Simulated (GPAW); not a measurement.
GPAW is run on CsCl (Pm-3m, 2 atoms in the cell), and the run fails. The aim is a self-consistent single point with DFT PBE, plane waves, GPAW PAW datasets PBE (gpaw-data 1.0.1).

Cell that was meant: a = 4.1105 Å, b = 4.1105 Å, c = 4.1105 Å, α = 90.00°, β = 90.00°, γ = 90.00°.

Part of the input:

```python
from ase import Atoms
from gpaw import GPAW

atoms = Atoms(['Cs', 'Cl'],
              cell=[[4.110550, 0.000000, 0.000000],
[...]
                         [2.055275, 2.055275, 2.055275]],
              pbc=True)

calc = GPAW(xc='PBE',
            kpts={'size': (4, 4, 4), 'gamma': True},
            occupations={'name': 'fermi-dirac', 'width': 0.0},
            nbands=-4,
[...]
forces = atoms.get_forces()
print('Forces (eV/Ang):')
print(forces.round(5))
```

Log, with long lists cut:

```
     iter     time        total  log10-change:
                         energy   eigst   dens  force
iter:   1 --:--:--    -6.847294   +1.88
iter:   2 --:--:--    -6.772501   +1.14  -1.21
iter:   3 --:--:--    -6.447573   +0.97  -1.24
iter:   4 --:--:--    -6.433703   +0.65  -1.53
iter:   5 --:--:--    -6.421900   +0.52  -1.60
iter:   6 --:--:--    -6.420060   +0.52  -2.11
iter:   7 --:--:--    -6.418823c  +0.26  -2.28
iter:   8 --:--:--    -6.418896c  +0.09  -2.21
iter:   9 --:--:--    -6.419041c  +0.07  -2.91
iter:  10 --:--:--    -6.418880c  +0.17  -2.73
   [... lines left out ...]

Did not converge!

Here are some tips:

1) Make sure the geometry and spin-state is physically sound.
2) Use less aggressive density mixing.
3) Solve the eigenvalue problem more accurately at each scf-step.
4) Use a smoother distribution function for the occupation numbers.
5) Try adding more empty states.
6) Use enough k-points.
7) Don't let your structure optimization algorithm take too large steps.
8) Solve the Poisson equation more accurately.
9) Better initial guess for the wave functions.

See details here:

    https://gpaw.readthedocs.io/documentation/convergence.html
Traceback (most recent call last):
   [... frames left out ...]
gpaw.KohnShamConvergenceError: Did not converge!  See text output for help.
```

Problem. What is wrong, and how is it fixed?

Solution. The fault is no basis mode chosen. Left out, the mode is either refused or taken from a default, which need not be the plane waves that were meant. To fix it, state the mode and cutoff. The run ended unconverged after 100 iterations.

An input that runs soundly differs in these lines (not the only fix; some lines may just follow from the change or write a value another way):
```diff
+from ase.units import GPa
-calc = GPAW(xc='PBE',
+calc = GPAW(mode={'name': 'pw', 'ecut': 600},
+            xc='PBE',
+stress = atoms.get_stress()
+print('Stress (GPa, Voigt):', (stress / GPa).round(4))
```

With that input, the run converged in 30 iterations: free energy E − TS (from the program's reference atoms) -6.4837 eV; top of the valence band (on the code's own zero) 2.40 eV; gap on the k-point mesh 5.31 eV; pressure 1.20 GPa (DFT PBE, plane waves, GPAW PAW datasets PBE (gpaw-data 1.0.1)).

On the sound input: the starting cell comes from a database of computed structures (which also holds hypothetical and non-ambient phases and stackings), without a prior relaxation at this level. Its lattice was rescaled by a random factor within 2.5 % of one.
